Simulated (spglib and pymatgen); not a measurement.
```cif
data_Eu4Ge16Ni36
_chemical_formula_sum 'Eu4 Ni36 Ge16'
_space_group_name_H-M_alt 'I4/mcm'
_space_group_IT_number 140
_space_group_name_Hall '-I 4 2c'
_cell_length_a 7.98884
_cell_length_b 7.98884
_cell_length_c 11.88029
_cell_angle_alpha 90.000
_cell_angle_beta 90.000
_cell_angle_gamma 90.000
loop_
_atom_site_label
_atom_site_type_symbol
_atom_site_symmetry_multiplicity
_atom_site_Wyckoff_symbol
_atom_site_fract_x
_atom_site_fract_y
_atom_site_fract_z
_atom_site_occupancy
Eu1 Eu 4 a 0.00000 0.00000 0.25000 1
Ni1 Ni 16 k 0.20358 0.06710 0.00000 1
Ni2 Ni 16 l 0.37580 0.12420 0.18150 1
Ni3 Ni 4 d 0.00000 0.50000 0.00000 1
Ge1 Ge 16 l 0.17386 0.32614 0.12263 1
```

Q: List the strongest reflections for Cu Kα radiation (λ = 1.54184 Å).

A: Simulated powder pattern, Cu Kα, λ = 1.54184 Å (kinematic, ideal powder, no thermal factors, no anomalous dispersion; the 30 strongest lines at most, above 1 %, up to 2θ = 90°):

```csv
2θ (°),I/Imax (%),hkl
26.90,12,(202)
31.68,9.0,(220)
34.11,28,(114)
35.18,24,(222)
35.54,33,(310)
37.74,51,(204)
38.73,100,(312)
45.83,7.0,(006)
45.87,62,(215)
46.99,44,(323)
47.23,8.5,(314)
47.55,48,(411)
48.34,14,(330)
48.73,12,(116)
50.87,6.6,(332)
51.13,16,(420)
55.44,19,(404)
57.99,13,(334)
59.30,8.0,(316)
60.48,7.7,(424)
61.18,7.8,(512)
66.17,8.4,(440)
67.60,9.0,(514)
68.80,7.7,(336)
74.29,10,(417)
75.56,10,(525)
83.09,17,(624)
84.92,7.2,(428)
87.99,7.1,(712)+(552)
89.93,7.9,(419)
```

Coordinates from mp-1193573 of the Materials Project (computed, not measured). Analysis: spglib and pymatgen, 0.01 Å.
